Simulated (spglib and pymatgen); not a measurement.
# Ho2Ga3Cu in P3m1

Space group P3m1 (No. 156); a = 4.3220 Å, b = 4.3220 Å, c = 7.1595 Å, α = 90.00°, β = 90.00°, γ = 120.00°

| atom | site | symmetry | x | y | z |
|---|---|---|---|---|---|
| Ho | 1b | 3m. | 0.3333 | 0.6667 | 0.7305 |
| Ho | 1b | 3m. | 0.3333 | 0.6667 | 0.2619 |
| Ga | 1c | 3m. | 0.6667 | 0.3333 | 0.4778 |
| Ga | 1c | 3m. | 0.6667 | 0.3333 | 0.0445 |
| Ga | 1a | 3m. | 0.0000 | 0.0000 | 0.9497 |
| Cu | 1a | 3m. | 0.0000 | 0.0000 | 0.5356 |

Problem. What layers does a cut along (110) meet, and what is the surface unit cell?

Solution. Surface mesh 7.160 Å × 7.486 Å, angle 90.0°, area 53.60 Å². The stacking repeats (up to a lateral shift) every 2.161 Å. Layers (atoms within 0.1 Å grouped), per mesh:

```json
[
 {"layer": "1", "height (Å)": "0.00", "atoms": "Cu Ga3 Ho2", "gap to next (Å)": "2.16"}
]
```

The structure is the DFT-relaxed one (GGA, GGA+U or r2SCAN) of Materials Project entry mp-1224004. Analysis: spglib and pymatgen, 0.01 Å.
